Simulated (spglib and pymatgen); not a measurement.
## Bi$_{2}$SO$_{2}$ in Pnnm

Space group Pnnm (No. 58); a = 3.877 Å, b = 11.964 Å, c = 3.843 Å, α = 90.00°, β = 90.00°, γ = 90.00°

```
atom  site  symmetry       x       y       z
----  ----  --------  ------  ------  ------
Bi      4g       ..m  0.0807  0.3561  0.0000
S       2a     ..2/m  0.0000  0.0000  0.0000
O       4g       ..m  0.0590  0.2491  0.5000
```

Q: How many optical modes are there at Γ, of which symmetry, and which show in IR and Raman spectra?

A: Point group mmm, 10 atoms in the primitive cell, 30 modes. Γ = 4Ag + 4B1g + 2B2g + 2B3g + 3Au + 3B1u + 6B2u + 6B3u. Acoustic: B1u + B2u + B3u. IR active: 2B1u + 5B2u + 5B3u. Raman active: 4Ag + 4B1g + 2B2g + 2B3g. Silent: 3Au. (Labels as in phonopy's character tables, standard setting.)

Q: Can this crystal be polar, piezoelectric or chiral, and how many independent tensor components has it?

A: 
| Item | Result |
|---|---|
| Point group | mmm |
| Centre of inversion | yes |
| Chiral (Sohncke) group | no |
| Spontaneous polarisation | forbidden |
| Dielectric tensor | 3 independent; non-zero ε11, ε22, ε33 |
| Piezoelectric tensor | all zero |
| Elastic tensor | 9 independent; non-zero C11, C12, C13, C22, C23, C33, C44, C55, C66 |

(Cartesian frame: a along x, b in the xy plane; Voigt indices.)

Structure: Materials Project mp-27891, relaxed with DFT. Analysis: spglib and pymatgen, 0.01 Å.
